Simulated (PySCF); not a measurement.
Gas-phase reaction: 3 H₂SiO + 5 O ⇌ Si₂O(OH)₆ + SiO

Method: PySCF energies (xtb for GFN2) plus ideal-gas RRHO corrections (1 bar). † marks an energy on the PBE0/def2-TZVP geometry and frequencies; other levels use their own. MP2 and CCSD(T) freeze the core. 6-31G* has spherical d functions here. Open shells (unrestricted): O (multiplicity 3, electronic degeneracy 9); the rest are closed-shell singlets. GFN2 has no spin-polarisation term. Spin-orbit splitting is ignored; it lowers the true energy and changes the entropy of O. B3LYP is the form with VWN-RPA correlation. No R ln 2 is added for the mirror-image form of Si₂O(OH)₆. H₂SiO, Si₂O(OH)₆: computed as isolated molecules; such fragments, hydroxides, amides, oligomers or adducts are transient or little studied in the gas. MP2 isn't extrapolated to the basis-set limit; its ΔH°(298 K) is -3335.4 kJ in def2-SVP and -3577.1 kJ in def2-TZVPP. CCSD(T) isn't extrapolated to the basis-set limit. The harmonic model lacks anharmonicity and excited electronic states, which grow with temperature; levels with a mode under 35 cm⁻¹ are left out. Internal rotation in Si₂O(OH)₆ is treated as a harmonic vibration of one conformer, which makes the entropy rough. Warning, large T1 diagnostic: H₂SiO, SiO (CCSD(T)/def2-SVP†).

```
level               ΔE electronic, kJ  ΔH°(298 K), kJ  ΔS°(298 K), J/K  ΔG°(1200 K), kJ
------------------  -----------------  --------------  ---------------  ---------------
B3LYP/6-31G*                    -3305           -3218             -860            -2194
CCSD(T)/def2-SVP†               -3248           -3156             -851            -2144
GFN2-xTB                        -4598           -4520             -837            -3526
M06-2X/def2-TZVP†               -3643           -3552             -851            -2540
MP2/def2-SVP†                   -3427           -3335             -851            -2324
MP2/def2-TZVPP†                 -3668           -3577             -851            -2565
PBE/def2-TZVP†                  -3575           -3484             -851            -2472
PBE0/def2-TZVP                  -3489           -3397             -851            -2386
r2SCAN/def2-TZVP†               -3541           -3450             -851            -2438
ωB97M-V/def2-TZVP†              -3575           -3484             -851            -2472
ωB97X-V/def2-TZVP†              -3535           -3443             -851            -2432
```
ΔH° is lowest at GFN2-xTB and highest at CCSD(T)/def2-SVP†. No reference value is set beside these.
